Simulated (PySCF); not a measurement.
Gas-phase reaction: H2SiNH + H = N + SiH4

Computed with PySCF and rigid-rotor harmonic-oscillator thermochemistry at 1 bar. † marks an energy on the PBE0/def2-TZVP geometry and frequencies; other levels use their own. CCSD(T) freezes the core. 6-31G* has spherical d functions here. Open shells (unrestricted): H (multiplicity 2), N (multiplicity 4); the rest are closed-shell singlets. H2SiNH: computed as isolated molecules; such fragments, hydroxides, amides, oligomers or adducts are transient or little studied in the gas. CCSD(T) isn't extrapolated to the basis-set limit; its ΔH°(298 K) is 48.5 kJ in def2-SVP and 87.6 kJ in def2-TZVPP. The harmonic model lacks anharmonicity and excited electronic states, which grow with temperature; levels with a mode under 35 cm⁻¹ are left out.

ΔH° and ΔS° at 298 K: BLYP/def2-TZVP† 153 kJ, -2 J/K; CCSD(T)/def2-TZVPP† 88 kJ, -2 J/K; HF/6-31G* -157 kJ, -2 J/K.

Task: With the heat capacities included, give log10 K (1 bar) at 800, 1000, 1400, 1600, 2000 K from BLYP/def2-TZVP†, CCSD(T)/def2-TZVPP†, HF/6-31G*.

Result: 
```json
[
 {"T (K)": "800", "BLYP/def2-TZVP†": "-10.2", "CCSD(T)/def2-TZVPP†": "-6.0", "HF/6-31G*": "10.0"},
 {"T (K)": "1000", "BLYP/def2-TZVP†": "-8.3", "CCSD(T)/def2-TZVPP†": "-4.9", "HF/6-31G*": "7.9"},
 {"T (K)": "1400", "BLYP/def2-TZVP†": "-6.1", "CCSD(T)/def2-TZVPP†": "-3.7", "HF/6-31G*": "5.5"},
 {"T (K)": "1600", "BLYP/def2-TZVP†": "-5.4", "CCSD(T)/def2-TZVPP†": "-3.3", "HF/6-31G*": "4.7"},
 {"T (K)": "2000", "BLYP/def2-TZVP†": "-4.4", "CCSD(T)/def2-TZVPP†": "-2.7", "HF/6-31G*": "3.7"}
]
```
